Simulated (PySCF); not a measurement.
Gas-phase reaction: 3 CHF2 → C2F5 + CH3F

Computed with PySCF and rigid-rotor harmonic-oscillator thermochemistry at 1 bar. † marks an energy on the PBE0/def2-TZVP geometry and frequencies; other levels use their own. MP2 freezes the core. 6-31G* has spherical d functions here. Open shells (unrestricted): CHF2 (multiplicity 2), C2F5 (multiplicity 2); the rest are closed-shell singlets. CHF2, C2F5: computed as isolated molecules; such fragments, hydroxides, amides, oligomers or adducts are transient or little studied in the gas. MP2 isn't extrapolated to the basis-set limit.

r2SCAN/def2-TZVP† gives ΔH°(298 K) = -371 kJ.

What do PBE0/def2-QZVP†, MP2/def2-SVP†, HF/6-31G* give?

PBE0/def2-QZVP†: -377 kJ; MP2/def2-SVP†: -411 kJ; HF/6-31G*: -317 kJ. For scale, ΔH°(298 K) is -371 kJ at this level, -407 kJ at ωB97M-V/def2-TZVP†, and runs from -448 to -285 kJ over the 18 levels computed.
